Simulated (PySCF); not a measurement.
Gas-phase reaction: 2 H2BNH2 + 2 (CH3)3N ⇌ 2 B + 3 C2H6 + 4 NH2

Energies from PySCF, thermal terms from the rigid-rotor harmonic-oscillator model, ideal gas at 1 bar. † marks an energy on the PBE0/def2-TZVP geometry and frequencies; other levels use their own. 6-31G* has spherical d functions here. Open shells (unrestricted): B (multiplicity 2, electronic degeneracy 6), NH2 (multiplicity 2); the rest are closed-shell singlets. Spin-orbit splitting is ignored; it lowers the true energy and changes the entropy of B. H2BNH2: computed as isolated molecules; such fragments, hydroxides, amides, oligomers or adducts are transient or little studied in the gas. The harmonic model lacks anharmonicity and excited electronic states, which grow with temperature; levels with a mode under 35 cm⁻¹ are left out. Internal rotation in (CH3)3N, C2H6 is treated as a harmonic vibration of one conformer, which makes the entropy rough.

ΔH° and ΔS° at 298 K: BLYP/def2-TZVP† 1788 kJ, 737 J/K; HF/6-31G* 1389 kJ, 740 J/K; HF/def2-TZVP† 1342 kJ, 737 J/K; PBE/def2-TZVP† 1913 kJ, 737 J/K; PBE0/def2-QZVP† 1863 kJ, 737 J/K; PBE0/def2-TZVP 1875 kJ, 737 J/K.

Problem. With the heat capacities included, give log10 K (1 bar) at 800, 1000, 1400, 2000, 2500 K from BLYP/def2-TZVP†, HF/6-31G*, HF/def2-TZVP†, PBE/def2-TZVP†, PBE0/def2-QZVP†, PBE0/def2-TZVP.

Solution. 
| T (K) | BLYP/def2-TZVP† | HF/6-31G* | HF/def2-TZVP† | PBE/def2-TZVP† | PBE0/def2-QZVP† | PBE0/def2-TZVP |
|---|---|---|---|---|---|---|
| 800 | -77.8 | -51.4 | -48.7 | -85.9 | -82.7 | -83.4 |
| 1000 | -54.4 | -33.2 | -31.1 | -61.0 | -58.3 | -59.0 |
| 1400 | -27.9 | -12.6 | -11.3 | -32.6 | -30.7 | -31.1 |
| 2000 | -8.3 | 2.6 | 3.4 | -11.6 | -10.3 | -10.6 |
| 2500 | 0.7 | 9.5 | 10.0 | -1.9 | -0.9 | -1.1 |
